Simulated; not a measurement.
Effort and miss along a sweep of vacuum between outermost atoms (Å): a sheet of ZnO (4 atoms in the cell)

```
ZnO
1.0
    2.82477     0.00000     0.00000
    0.00000     3.33696     0.00000
    0.00000     0.00000    16.07840
Zn O
2 2
Direct
  0.75000   0.87230   0.56463
  0.25000   0.37230   0.43537
  0.25000   0.50230   0.55028
  0.75000   0.00230   0.44972
```

Computed with LDA (PW92), default PAW files made with PBE (plane waves).

Base settings: basis.ecutwfc = 420 eV; kpoints.mp_grid.grid = 9 8 1; hamiltonian.xc = lda; hamiltonian.pseudopotentials = {kind: paw} (the program's default PAW files); scf.occupations.method = cold; scf.occupations.width = 0.1 eV.

Misses are taken against the tightest run, 28.0, which need not be fully converged itself. The energy is the free energy per atom.

The count of work is k-points × plane waves × bands × iterations; it is no time, and leaves out set-up, grids and terms that scale otherwise. 

The starting cell was generated: these elements placed on a structure prototype, without a prior relaxation; it need not be a known phase or ordering of this composition. In the base run, forces exceed 1 eV/Å.

The runs (vacuum between outermost atoms (Å)): 3.0 | 4.0 | 5.0 | 6.0 | 8.0 | 10.0 | 12.0 | 14.0 | 15.0 | 18.0 | 22.0 | 28.0.

**Question.** Which is the coarsest setting among those run that, with all tighter ones, holds the energy within 1 meV/atom of the reference, and what does it save?

**Answer.** 8.0, off by 0.38 meV/atom; it needs 0.27 of the reference's count of work.

**Question.** For at most 0.2 times the reference's count of work, which run misses the energy least?

**Answer.** 5.0, with a miss of 20 meV/atom at a count of 0.16.

**Question.** What does the step from 3.0 to 22.0 buy?

**Answer.** It takes the miss in the energy from 170 to 0.00 meV/atom, for 5.9 times the count of work.

| vacuum between outermost atoms (Å) | energy less reference (meV/atom) | largest difference in the force on any atom (eV/Å) | count of work / reference |
|---|---|---|---|
| 3.0 | -167.51 | 0.993 | 0.14 |
| 4.0 | -63.77 | 0.411 | 0.16 |
| 5.0 | -19.99 | 0.161 | 0.16 |
| 6.0 | -5.64 | 0.050 | 0.24 |
| 8.0 | -0.38 | 0.003 | 0.27 |
| 10.0 | -0.01 | 0.000 | 0.32 |
| 12.0 | -0.03 | 0.001 | 0.38 |
| 14.0 | -0.01 | 0.001 | 0.48 |
| 15.0 | 0.00 | 0.000 | 0.51 |
| 18.0 | -0.03 | 0.001 | 0.67 |
| 22.0 | 0.00 | 0.001 | 0.80 |
| 28.0 | 0.00 | 0.000 | 1.0 |

Keys are those of the program.
